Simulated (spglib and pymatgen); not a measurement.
Nb$_{3}$Ir: cubic, a = 5.1721 Å, b = 5.1721 Å, c = 5.1721 Å, α = 90.00°, β = 90.00°, γ = 90.00°.

Compute d for (-1 2 1) and (-2 3 1) and their interplanar angle.

d(-1 2 1) = 2.112 Å, d(-2 3 1) = 1.382 Å, angle between normals 10.9°; both lie in the zone [-1 -1 1].

Compute d for (-2 3 1) and (1 2 -1) and their interplanar angle.

d(-2 3 1) = 1.382 Å, d(1 2 -1) = 2.112 Å, angle between normals 70.9°; both lie in the zone [-5 -1 -7].

Give the spacings of the planes (-1 2 2) and (2 1 -1) and the angle between them.

d(-1 2 2) = 1.724 Å, d(2 1 -1) = 2.112 Å, angle between normals 105.8°; both lie in the zone [-4 3 -5].

Structure: Materials Project mp-1458, relaxed with DFT. By spglib and pymatgen, symprec 0.01 Å.
